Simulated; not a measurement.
A working input for a (001) slab of KF (parent structure as set up here; 16 atoms in the cell) (DFT, PBE, plane waves, default PAW files):

Input for the program:
```yaml
crystal:
  lattice:
    - [3.74697300, 0.00000000, 0.00000000]
    - [0.00000000, 10.77769400, 0.00000000]
    - [0.00000000, 0.00000000, 23.77000000]
  atoms:
    - { symbol: K, position: [0.24603600, 0.12619200, 0.47867200] }
    - { symbol: K, position: [0.73010800, 0.37113300, 0.38242100] }
    - { symbol: K, position: [0.73637800, 0.88628600, 0.42432300] }
    - { symbol: K, position: [0.24439200, 0.62526900, 0.34304000] }
    - { symbol: K, position: [0.25880400, 0.12683100, 0.65913100] }
    - { symbol: K, position: [0.77316300, 0.38408800, 0.57077200] }
    - { symbol: K, position: [0.73975900, 0.86324400, 0.61291800] }
    - { symbol: K, position: [0.24764400, 0.63333700, 0.52333100] }
    - { symbol: F, position: [0.27130100, 0.85699800, 0.36241300] }
    - { symbol: F, position: [0.74842600, 0.64736800, 0.45281500] }
    - { symbol: F, position: [0.74276300, 0.14400100, 0.36285900] }
    - { symbol: F, position: [0.23367000, 0.34245800, 0.45380000] }
    - { symbol: F, position: [0.27795900, 0.85029200, 0.54705100] }
    - { symbol: F, position: [0.76622200, 0.65122600, 0.64198200] }
    - { symbol: F, position: [0.73924100, 0.15181700, 0.54512600] }
    - { symbol: F, position: [0.24413400, 0.33946200, 0.63935200] }
basis:
  ecutwfc: 420.0
kpoints:
  mp_grid: { grid: [3, 2, 1] }
hamiltonian:
  xc: pbe
  pseudopotentials: { kind: paw }
scf:
  occupations: { method: gaussian, width: 0.1 }
output:
  forces: true
  eigenvalues: true
  stress: true
```

The run converged in 14 iterations: free energy E − TS (on the zero of these files) -18781.5830 eV; pressure averaged over the cell with its vacuum -0.08 GPa; largest force (vector length) 1.596 eV/Å. Each of these slips is then made, one at a time:

(1)
```diff
-  lattice:
+  cell:
```

(2)
```diff
-  mp_grid: { grid: [3, 2, 1] }
+  mp_grid: { grid: [3, 2, 1], shift: [1, 1, 0] }
```

Problem. Predict the outcome of each change.

Solution. 
(1) A keyword that the program does not know. The program stopped before any SCF iteration.
```
Error: YAML parse error: error: line 2 column 3: unknown field `cell`, expected one of checkpoint, saddle_side, structure_sha256, lattice, periodic, space_group, setting, atoms, reduce_to_primitive, conventional_axes, supercell, defects, symmetry, host
 --> <input>:2:3
  |
1 | crystal:
2 |   cell:
  |   ^ unknown field `cell`, expected one of check [...]
```

(2) A mesh shift typed as a flag of 1. The program stopped before any SCF iteration.
```
Error: invalid value for `kpoints.mp_grid.shift`: each number counts steps of the mesh from Γ, half a step is 0.5 and a whole step moves no point: type 0.5 for a flag of 1, and leave whole steps out of any other number: each must be finite and in (-1, 1); got [1, 1, 0]
```

The starting cell was generated: these elements placed on a structure prototype, without a prior relaxation; it need not be a known phase or ordering of this composition. The slab is cut from that crystal, and its faces are unrelaxed. Its atoms were displaced at random. Spin polarisation is off, though cut faces can carry moments. In the base run, forces exceed 1 eV/Å.

Left out of this page: 1 run of the series stopped by limits of time or memory; 2 runs of the series outside the window shown, repeating another row's setting, or not comparable.
